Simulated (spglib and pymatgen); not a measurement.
Space group P6₃/mmc (No. 194); a = 3.6948 Å, b = 3.6948 Å, c = 14.1280 Å, α = 90.00°, β = 90.00°, γ = 120.00°

```
atom  site  symmetry       x       y       z
----  ----  --------  ------  ------  ------
Tb      4f       3m.  0.6667  0.3333  0.0905
C       2a      -3m.  0.0000  0.0000  0.0000
Br      2c      -6m2  0.3333  0.6667  0.2500
```

### Question
List the spots of the zero-order Laue zone for the beam along [011].

### Answer
one of each Friedel pair, out to 0.94 1/Å (kinematic intensities, thin crystal, no double diffraction; above 0.5 % of the strongest):

| hkl | g (1/Å) | d (Å) | I (%) |
|---|---|---|---|
| 100 | 0.313 | 3.200 | 100 |
| 1 -1 1 | 0.320 | 3.121 | 11 |
| 0 1 -1 | 0.320 | 3.121 | 11 |
| 1 -2 2 | 0.560 | 1.787 | 5.5 |
| 200 | 0.625 | 1.600 | 34 |
| 3 -1 1 | 0.830 | 1.205 | 2.7 |
| 2 1 -1 | 0.830 | 1.205 | 2.7 |
| 2 -3 3 | 0.854 | 1.171 | 72 |
| 1 -3 3 | 0.854 | 1.171 | 72 |
| 300 | 0.938 | 1.067 | 87 |

Coordinates from mp-1025498 of the Materials Project (computed, not measured). Worked out with spglib and pymatgen to 0.01 Å.
